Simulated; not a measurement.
# Tunnelling decay and corrugation (film on a metal): 2 layers of LiF on Fe(100); 2H-CrSTe on Al(111); and others

A simple barrier model says that the current falls as exp(−2κz) with κ = 0.512 √φ (Å⁻¹, φ in eV). How well does that hold over real surfaces, and how fast does atomic contrast fade as the tip draws back?

**Method.** Plane waves with PAW datasets (the program's set soft_2), functional as listed; relaxed slabs, Tersoff-Hamann images of the filled states within the window listed under the Fermi level. κ is fitted to the planar mean between 3 and 5 Å over the top atom; the model's barrier is the work function plus half the window. A setpoint is the mean density at the height named.

Results:

| surface | functional | work function (eV) | window (eV) | κ, model (Å⁻¹) | κ, fitted (Å⁻¹) | near setpoint (Å): corrugation (Å) | far setpoint (Å): corrugation (Å) |
| --- | --- | --- | --- | --- | --- | --- | --- |
| 2 layers of LiF on Fe(100) | PBE-D3(BJ) | 2.46 | 0.40 | 0.84 | 0.90 | 3: 0.115 | 5: 0.015 |
| 2 layers of NaCl on Fe(100) | PBE-D3(BJ) | 2.70 | 0.50 | 0.88 | 0.90 | 3: 0.321 | 4.5: 0.136 |
| 1 layers of CaS on Ag(100) | PBE-D3(BJ) | 3.24 | 0.50 | 0.96 | 1.05 | 2.5: 0.775 | 4: 0.478 |
| 2 layers of KF on Pd(100) | PBE-D3(BJ) | 3.38 | 0.50 | 0.98 | 1.04 | 3: 0.308 | 5: 0.059 |
| graphene on Co(0001) | PBE-D3(BJ) | 3.41 | 0.30 | 0.97 | 1.06 | 3: 0.038 | 4.5: 0.002 |
| 1T-HfO2 on Al(111) | PBE-D3(BJ) | 3.83 | 0.50 | 1.04 | 1.06 | 3: 0.051 | 5: 0.008 |
| 1T-SiSSe on Al(111) | PBE-D3(BJ) | 4.79 | 0.40 | 1.14 | 1.42 | 3: 0.334 | 4.5: 0.188 |
| 1T-TiO2 on Ti(0001) | PBE-D3(BJ) | 5.26 | 0.20 | 1.19 | 1.44 | 3: 0.219 | 5: 0.089 |
| honeycomb BP on Zr(0001) | PBE-D3(BJ) | 5.33 | 0.20 | 1.19 | 1.36 | 3: 0.774 | 4.5: 0.221 |
| 2H-CrSTe on Al(111) | PBE-D3(BJ) | 5.48 | 0.30 | 1.22 | 1.22 | 3: 0.328 | 5: 0.045 |

What this shows: The fitted κ is 1.00 to 1.25 times the model's, and larger in 9 of 10. Momentum along the surface adds to κ² and raises it, while a barrier that has not reached its full height this near the surface lowers it. Worked for 2 layers of LiF on Fe(100): 0.512 × √(2.46 + 0.20) = 0.84 Å⁻¹; with the fitted 0.90 Å⁻¹ the current falls by exp(2 × 0.90) = 6.0 per Å. Where it is still over 0.005 Å at the far setpoint (9 rows), the corrugation falls by a factor of 1.4 to 2.7 per Å.

Caveats: The model has an s-wave tip and no forces between tip and sample. Semilocal potentials reach the vacuum level too fast, without an image tail. The surfaces are built from prototypes and need not be the stable ones; windows and heights differ between rows (the narrowest window from 0.2 eV on is taken, and runs with charge in the vacuum are left out), and rows with Cr, Mn, Fe, Co, Ni or Gd rest on one magnetic start or none. The table is a selection: not every member that was run is listed.

Measured cost of this study's runs, whether or not they are used above, on shared hosts:

| run | level | formula | atoms | k-mesh | cutoff | hardware | runs | wall time |
| --- | --- | --- | --- | --- | --- | --- | --- | --- |
| relaxation of atoms | PBE-D3(BJ), spin-polarised | LiFe2F | 8 | 10×10×1 | 420 eV | 4 threads of Intel Xeon at 2.60GHz (Ice Lake) | 1 | 66 s |
| SCF and DOS | PBE-D3(BJ), spin-polarised | LiFe2F | 8 | 22×22×1 | 600 eV | 4 threads of Intel Xeon at 2.60GHz (Ice Lake) | 1 | 2.5 min |
| relaxation of atoms | PBE-D3(BJ), spin-polarised | NaFe4Cl | 12 | 7×7×1 | 420 eV | 4 threads of AMD EPYC 7R13 (Zen 3) | 1 | 2 min |
| SCF and DOS | PBE-D3(BJ), spin-polarised | NaFe4Cl | 12 | 16×16×1 | 420 eV | 4 threads of AMD EPYC 7R13 (Zen 3) | 1 | 4 min |
| relaxation of atoms | PBE-D3(BJ) | CaAg8S | 10 | 7×7×1 | 420 eV | 4 threads of Intel Xeon Platinum 8375C at 2.90GHz (Ice Lake) | 1 | 47 s |
| SCF and DOS | PBE-D3(BJ) | CaAg8S | 10 | 16×16×1 | 420 eV | 4 threads of Intel Xeon Platinum 8375C at 2.90GHz (Ice Lake) | 1 | 83 s |
| relaxation of atoms | PBE-D3(BJ) | KPd4F | 12 | 7×7×1 | 420 eV | 4 threads of Intel Xeon Platinum 8488C (Sapphire Rapids) | 1 | 46 s |
| SCF and DOS | PBE-D3(BJ) | KPd4F | 12 | 16×16×1 | 600 eV | 4 threads of Intel Xeon Platinum 8488C (Sapphire Rapids) | 1 | 1.7 min |
| relaxation of atoms | PBE-D3(BJ), spin-polarised | Co2C | 6 | 13×13×1 | 420 eV | 4 threads of Intel Xeon Platinum 8581C at 2.10GHz (Emerald Rapids) | 1 | 32 s |
| SCF and DOS | PBE-D3(BJ), spin-polarised | Co2C | 6 | 30×30×1 | 420 eV | 4 threads of Intel Xeon Platinum 8581C at 2.10GHz (Emerald Rapids) | 1 | 44 s |
| relaxation of atoms | PBE-D3(BJ) | Hf3Al16O6; Ti5O2; Al16Cr3Te3S3 | 7 to 25 | 6×6×1 to 11×11×1 | 420 eV | 4 threads of Arm Neoverse V1 | 3 | 31 s to 3.3 min each |
| SCF and DOS | PBE-D3(BJ) | Hf3Al16O6; Ti5O2; Al16Cr3Te3S3 | 7 to 25 | 12×12×1 to 24×24×1 | 420 eV | 4 threads of Arm Neoverse V1 | 3 | 36 s to 2.7 min each |
| relaxation of atoms | PBE-D3(BJ) | Al16Si3Se3S3 | 25 | 6×6×1 | 420 eV | 4 threads of Intel Xeon Platinum 8559C (Emerald Rapids) | 1 | 69 s |
| SCF and DOS | PBE-D3(BJ) | Al16Si3Se3S3 | 25 | 12×12×1 | 420 eV | 4 threads of Intel Xeon Platinum 8559C (Emerald Rapids) | 1 | 56 s |
| SCF | LDA | Ti5O2; Al16Cr3Te3S3 | 7 to 25 | 12×12×1 to 24×24×1 | 420 eV | 4 threads of Arm Neoverse V1 | 2 | 26 s to 2.4 min each |
| SCF | RPBE | Ti5O2 | 7 | 24×24×1 | 420 eV | 4 threads of Arm Neoverse V1 | 1 | 27 s |
| relaxation of atoms | PBE-D3(BJ) | Zr4BP | 6 | 10×10×1 | 420 eV | 2 threads of Arm Neoverse N1 | 1 | 81 s |
| SCF and DOS | PBE-D3(BJ) | Zr4BP | 6 | 24×24×1 | 420 eV | 2 threads of Arm Neoverse N1 | 1 | 80 s |
| SCF | r2SCAN | Al16Cr3Te3S3 | 25 | 12×12×1 | 500 eV | 4 threads of Arm Neoverse V1 | 1 | 4.8 min |
